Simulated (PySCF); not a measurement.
Gas-phase reaction: H3SiSiCl3 + 2 SiH4 = 4 SiH2 + 3 HCl

Energies from PySCF, thermal terms from the rigid-rotor harmonic-oscillator model, ideal gas at 1 bar. † marks an energy on the PBE0/def2-TZVP geometry and frequencies; other levels use their own. MP2 and CCSD(T) freeze the core. 6-31G* has spherical d functions here. All species are closed-shell singlets. H3SiSiCl3: computed as isolated molecules; such fragments, hydroxides, amides, oligomers or adducts are transient or little studied in the gas. MP2 isn't extrapolated to the basis-set limit. CCSD(T) isn't extrapolated to the basis-set limit.

| level | ΔH°(298 K), kJ |
|---|---|
| CCSD(T)/def2-SVP† | … |
| HF/6-31G* | 1120 |
| MP2/def2-SVP† | 1197 |
| PBE/def2-SVP | … |
| PBE/def2-TZVP† | 1189 |
| PBE0/def2-QZVP† | … |
| PBE0/def2-SVP† | 1220 |
| PBE0/def2-TZVP | 1225 |
| r2SCAN/def2-TZVP† | … |
| LDA/def2-TZVP† | 1313 |
| ωB97M-V/def2-TZVP† | 1181 |

Problem. Complete the blanks.

Solution. 
- CCSD(T)/def2-SVP†, ΔH°(298 K), kJ: 1109
- PBE/def2-SVP, ΔH°(298 K), kJ: 1199
- PBE0/def2-QZVP†, ΔH°(298 K), kJ: 1215
- r2SCAN/def2-TZVP†, ΔH°(298 K), kJ: 1281
